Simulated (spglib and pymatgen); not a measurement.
**KNaMnO2 in Cccm**

Space group Cccm (No. 66); a = 9.4520 Å, b = 9.8123 Å, c = 7.0559 Å, α = β = γ = 90.00°

| atom | site | symmetry | x | y | z |
|---|---|---|---|---|---|
| K | 4f | ..2/m | 0.2500 | 0.2500 | 0.5000 |
| K | 4a | 222 | 0.0000 | 0.0000 | 0.2500 |
| Na | 8g | 2.. | 0.3503 | 0.0000 | 0.2500 |
| Mn | 8l | ..m | 0.1073 | 0.2681 | 0.0000 |
| O | 8h | .2. | 0.0000 | 0.3029 | 0.2500 |
| O | 8l | ..m | 0.2215 | 0.0858 | 0.0000 |

List all atoms of the conventional cell.

40 atoms, in fractional coordinates:

```
atom       x       y       z
----  ------  ------  ------
K     0.2500  0.2500  0.5000
K     0.2500  0.7500  0.0000
K     0.7500  0.2500  0.0000
K     0.7500  0.7500  0.5000
K     0.0000  0.0000  0.2500
K     0.0000  0.0000  0.7500
K     0.5000  0.5000  0.2500
K     0.5000  0.5000  0.7500
Na    0.1497  0.5000  0.2500
Na    0.1497  0.5000  0.7500
Na    0.3503  0.0000  0.2500
Na    0.3503  0.0000  0.7500
Na    0.6497  0.0000  0.2500
Na    0.6497  0.0000  0.7500
Na    0.8503  0.5000  0.2500
Na    0.8503  0.5000  0.7500
Mn    0.1073  0.2681  0.0000
Mn    0.1073  0.7319  0.5000
Mn    0.3927  0.2319  0.0000
Mn    0.3927  0.7681  0.5000
Mn    0.6073  0.2319  0.5000
Mn    0.6073  0.7681  0.0000
Mn    0.8927  0.2681  0.5000
Mn    0.8927  0.7319  0.0000
O     0.0000  0.3029  0.2500
O     0.0000  0.3029  0.7500
O     0.0000  0.6971  0.2500
O     0.0000  0.6971  0.7500
O     0.5000  0.1971  0.2500
O     0.5000  0.1971  0.7500
O     0.5000  0.8029  0.2500
O     0.5000  0.8029  0.7500
O     0.2215  0.0858  0.0000
O     0.2215  0.9142  0.5000
O     0.2785  0.4142  0.0000
O     0.2785  0.5858  0.5000
O     0.7215  0.4142  0.5000
O     0.7215  0.5858  0.0000
O     0.7785  0.0858  0.5000
O     0.7785  0.9142  0.0000
```

Coordinates from mp-559242 of the Materials Project (computed, not measured). Worked out with spglib and pymatgen to 0.01 Å.
